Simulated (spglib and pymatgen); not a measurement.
## LuZn: a form to analyse

The cell below is in an arbitrary setting: basis, origin, orientation and order of atoms are not standard.

```xyz
4
Lattice="-3.4558 -3.4558 3.4558 3.4558 3.4558 3.4558 -3.4558 0.0000 3.4558" Properties=species:S:1:pos:R:3 pbc="T T T"
Lu    -0.3765     0.1395     1.8609
Lu    -0.3765     0.1395     5.3167
Zn     1.3514     1.8674     3.5888
Zn    -2.1044    -1.5884     3.5888
```

Question: Determine the space group and list the independent atoms.

Answer: Cubic, point group m-3m, Pearson symbol cP2, CsCl type structure; the primitive cell holds 2 atoms. Sites, in one of the equivalent choices of origin:

Space group Pm-3m (No. 221); a = 3.456 Å, b = 3.456 Å, c = 3.456 Å, α = 90.00°, β = 90.00°, γ = 90.00°

```
atom  site  symmetry       x       y       z
----  ----  --------  ------  ------  ------
Lu      1a      m-3m  0.0000  0.0000  0.0000
Zn      1b      m-3m  0.5000  0.5000  0.5000
```

The structure is the DFT-relaxed one (GGA, GGA+U or r2SCAN) of Materials Project entry mp-11496. Analysis: spglib and pymatgen, 0.01 Å.
